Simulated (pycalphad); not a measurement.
An equivalent pycalphad script:

```python
from pycalphad import Database, equilibrium, calculate, variables as v
import numpy as np
db = Database('COST507.tdb')
comps = ['AL', 'CE', 'VA']
phases = ['AL11_CEND3H', 'AL11_CEND3L', 'AL2_CEND', 'AL3_CEND', 'AL_CEND', 'AL_CEND3H', 'AL_CEND3L', 'BCC_A2', 'FCC_A1', 'LIQUID']
eq = equilibrium(db, comps, phases, {v.X('CE'): 0.684, v.T: np.arange(1750, 499, -25), v.P: 101325, v.N: 1}, output=['HM', 'SM'])
```

CALPHAD calculation (pycalphad, COST 507 light-alloy database (1999)), 1 atm. The data set is of 1999 and partly superseded. Amounts are mole fractions of atoms. Kinetics are ignored, which matters at the lower temperatures.

Results at three of the temperatures:

```
T = 1625.00 K, P = 101325 Pa, N = 1 mol of atoms
G = -158648 J/mol, H = 23346 J/mol, S = 112.00 J/(mol K)  (SER reference)
chemical potentials (J/mol): Al -140020, Ce -167254
phase             fraction      x(Al)      x(Ce)
LIQUID              1.0000     0.3160     0.6840
```

```
T = 1225.00 K, P = 101325 Pa, N = 1 mol of atoms
G = -115880 J/mol, H = 8197 J/mol, S = 101.29 J/(mol K)  (SER reference)
chemical potentials (J/mol): Al -113444, Ce -117005
phase             fraction      x(Al)      x(Ce)
LIQUID              1.0000     0.3160     0.6840
```

```
T = 1050.00 K, P = 101325 Pa, N = 1 mol of atoms
G = -98665 J/mol, H = 1373 J/mol, S = 95.27 J/(mol K)  (SER reference)
chemical potentials (J/mol): Al -103418, Ce -96469
phase             fraction      x(Al)      x(Ce)
LIQUID              1.0000     0.3160     0.6840
```

Changes of the phase set, refined by bisection:

```csv
T (K),phases above,phases below
1013.5,LIQUID,AL_CEND + LIQUID
941.2,AL_CEND + LIQUID,AL_CEND + AL_CEND3H
523.1,AL_CEND + AL_CEND3H,AL_CEND + AL_CEND3L
```

Database names, with the compositions (at.%) that they take in these runs: AL_CEND: Al 50 Ce 50; AL_CEND3H: Ce 75 Al 25; AL_CEND3L: Ce 75 Al 25.
